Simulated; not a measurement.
Input for the program: R-wB97M-V/def2-TZVPP on H4Si2 (SMILES [SiH][SiH3]).

Input for the program:
```yaml
crystal:
  periodic: [false, false, false]
  atoms:
    - {symbol: Si, position_ang: [1.67490768, -0.78386742, -0.39817723]}
    - {symbol: Si, position_ang: [-0.58324326, -0.04840762, -0.07259276]}
    - {symbol: H, position_ang: [2.13509504, 0.41537953, 0.42114072]}
    - {symbol: H, position_ang: [-0.74065715, 1.32635103, -0.62321259]}
    - {symbol: H, position_ang: [-0.88029546, 0.00403183, 1.38583453]}
    - {symbol: H, position_ang: [-1.60580686, -0.91348737, -0.71299267]}
basis:
  gaussian:
    orbitals: def2-TZVPP
hamiltonian:
  xc: {name: wB97M-V}
scf: {lower_state_search: off}
```

Program output:

```
Functional definition: wB97M-V
[...]
these checks for a lower state are left out or cut short: stability, starts, cluster_reference, orbital_swaps, neighbouring_geometries, increment
integrals: 0.07 GiB planned
818 factors; their error is unknown
integrals: 0.10 GiB planned
188 factors; integrals over basis functions are off by at most 1.3e-5 eV
mean field: 0.60 GiB planned
mean field evaluation 1: about -15816.6096 eV, gradient 9.8e0 eV
mean field evaluation 2: about -15817.0097 eV, gradient 3.7e0 eV
mean field evaluation 4: about -15817.0644 eV, gradient 2.9e-1 eV
mean field evaluation 8: about -15817.0760 eV, gradient 6.2e-3 eV
mean field evaluation 16: about -15817.0760 eV, gradient 7.1e-6 eV
mean field -15817.07597262 eV, -581.2668207947 hartree, gradient 1.7e-6 eV, S^2 0.000000; 0 other end points of the search recorded, 0 dependent functions left out
reference -15817.07601952 eV, -581.2668225182 hartree; 16, 16 occupied and 124, 124 virtual orbitals, 818 factors
Total energy: -15817.07601952 eV, -581.2668225182 hartree
Checks for a lower state left out: stability, starts, cluster_reference, orbital_swaps, neighbouring_geometries, increment
```

The run converged.

Cost: about 4 core-seconds (a rough figure).
